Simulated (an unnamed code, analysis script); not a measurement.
# From energies to an anisotropy constant: a free-standing triangular Ni monolayer, spacing 2.976 Å

How hard a magnet is a free-standing triangular Ni monolayer, spacing 2.976 Å at this level? Work out the anisotropy constant and what follows from it.

Program: the unnamed code. Level of theory: PBEsol, PAW (library files). Results are calculated unless marked as measured.

### Step 1. The structure

The cell holds 1 atom: 1 Ni. Its edges and angles: a = 2.976 Å, b = 2.976 Å, c = 14.000 Å, α = 90.0°, β = 90.0°, γ = 120.0°. An idealised lattice of chosen spacing, in vacuum. Vacuum lies along c.

### Step 2. One of the runs

The input, input.yaml:

```yaml
crystal:
  lattice:
    - [2.976, 0.0, 0.0]
    - [-1.488, 2.577292, 0.0]
    - [0.0, 0.0, 14.0]
  atoms:
    - { symbol: Ni, position: [0.0, 0.0, 0.5], spin: 1.01, spin_axis: [0.0, 0.0, 1.0] }
kpoints:
  mp_grid: { grid: [21, 21, 1] }
hamiltonian:
  xc: pbesol
scf:
  occupations: { method: fermi_dirac, width: 0.1 }
  max_iter: 120
  convergence: { dr2_threshold: 1.0e-08 }
basis:
  ecutwfc: 420.0
magnetization:
  noncollinear: true
  spin_orbit: true
output:
  hubbard: { sites: [{ species: Ni, l: d }] }
checkpoint:
  read: start
  write: ck
  compress: false
  write_wavefunctions: false
  write_every: 100000
```

On the command line:

```sh
$ dft run input.yaml --threads 1 --pin off --max-ram 3072MiB --backend cpu --events-out ev --progress --plain --runs-dir out
```

Numbers of over 12 decimals in the logs are rounded to 6 here.

The program printed:

```text
Warning: checkpoint.read: spin treatment differs: saved collinear, current noncollinear; the saved charge density seeds this run and the saved magnetisation is carried along the axis that this deck's starting moments share; the saved density holds an absolute magnetisation of 1.1e0 μB; saved orbitals and DFT+U occupations are not carried; the saved PAW projector densities are carried along that axis
[...]
--- Occupation matrices: 1 shell (Löwdin-built; ε = 2.00e-2, provisional) ---
  Ni0 d_3D: site group D6h (6/mmm)
  Ni0 d_3D spinor Tr n = 8.8026  λ = 0.691 0.750 0.770 0.811 0.872 0.960 0.967 0.993 0.995 0.995  [xz 0.50 E3/2g(1.00) | 2× x2-y2 0.25 E1/2g(0.50) | x2-y2 0.50 E3/2g(1.00) | z2 0.99 E1/2g(1.00) | 2× x2-y2 0.50 E5/2g(0.50) | 3× xz 0.33 E1/2g(0.67)]
  Tr n, λ and their labels are of the run-group-symmetrised matrices; stabiliser: 24 of 48 elements of G0×{1,Θ} (closed), max defect 6.2e-15 at τ = 4.2e-3
[key lines of the parts left out:]
SCF converged after 12 iterations
Magnetization: |M| = 0.9538 μB,  M = (+0.0000, -0.0000, +0.9538) μB
Free energy (F): -5802.488721 eV
Fermi energy:    -2.636481 eV
```

Elapsed: 43 s, on 1 thread of Arm Neoverse V1, shared host; peak memory 0.58 GiB.

### Step 3. The energies

The runs differ in the direction of the moments alone; energies count from the first direction, for a cell with a net spin moment of 0.954 μB.

| moments | E on 14×14×1 (meV) | E on 21×21×1 (meV) |
| --- | --- | --- |
| normal | 0.0 | 0 |
| in plane, along a | -2.6947 | -2.7159 |
| in plane, across a | ? | ? |

Wanted: E on 21×21×1 for the direction «in plane, across a».

### Step 4. The model

With one unique axis the lowest term is E = K₁ sin²θ, θ measured from the first direction, and it does not tell directions within the plane apart. So K₁ = -2.7159 meV a cell, and the second direction in the plane should cost the same, -2.72 meV.

### Step 5. The dipole term that DFT leaves out

Point dipoles m on this lattice have the energy ½ C S an atom when normal to the sheet and −¼ C S in it, with C = μ₀m²/4π and S = Σ 1/r³ = 11.03/a³. With μ₀μB²/4π = 0.05368 meV Å³, m = 0.954 μB and a = 2.976 Å, the plane is favoured by ¾ × 0.05368 × 0.954² × 11.03/2.976³ = 0.0153 meV.

### Step 6. What came out

```json
{
  "K₁": "-2.72 meV a cell",
  "predicted": "-2.72 meV",
  "computed": "-2.72 meV",
  "dipole term, in favour of the plane": "0.0153 meV"
}
```

**Reading.** The model predicts -2.72 meV, and the run gave -2.72 meV. Symmetry removes or nearly removes differences within the plane here, so the agreement tests the runs rather than the form. From the coarser mesh to the finer, E(in plane, along a) goes from -2.6947 to -2.7159 meV; over all meshes run it spans -2.7 to -2.7 meV. With the dipole term E(in plane) − E(normal) becomes -2.73 meV, so the moments prefer the plane. All of this holds for the ferromagnetic order; whether the real compound orders so is not tested. Energies are free energies at a smearing of 0.1 eV, and with partly filled levels differences shift, at times strongly, as the smearing goes to zero. The cell was taken as built, with atoms unrelaxed.

[Logs and program files are shortened in this print: banners, set-up blocks, solver, clock and traceback lines can be left out without a mark of their own.]

[Logs are printed without paths, hosts, clocks, repeated set-up lines and the standing remarks that a program may print on its own settings, such as how far it seeks lower states.]

[Hosts, paths, dates, database ids (printed as entryN), source tags and the programs' standing remarks are cut or masked in the printed files.]
